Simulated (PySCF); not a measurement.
Gas-phase reaction: SiHF₂ + F₂ ⇌ SiF₃ + HF

Energies from PySCF, thermal terms from the rigid-rotor harmonic-oscillator model, ideal gas at 1 bar. † marks an energy on the PBE0/def2-TZVP geometry and frequencies; other levels use their own. MP2 and CCSD(T) freeze the core. 6-31G* has spherical d functions here. Open shells (unrestricted): SiHF₂ (multiplicity 2), SiF₃ (multiplicity 2); the rest are closed-shell singlets. B3LYP is the form with VWN-RPA correlation. SiHF₂: computed as isolated molecules; such fragments, hydroxides, amides, oligomers or adducts are transient or little studied in the gas. MP2 isn't extrapolated to the basis-set limit. CCSD(T) isn't extrapolated to the basis-set limit.

PBE0/def2-SVP† gives ΔH°(298 K) = -620 kJ.

Task: What do MP2/def2-SVP†, CCSD(T)/def2-TZVPP†, B3LYP/6-31G* give?

Result: MP2/def2-SVP†: -665 kJ; CCSD(T)/def2-TZVPP†: -673 kJ; B3LYP/6-31G*: -588 kJ. For scale, ΔH°(298 K) is -620 kJ at this level, -661 kJ at ωB97M-V/def2-TZVP†, and runs from -714 to -444 kJ over the 20 levels computed.
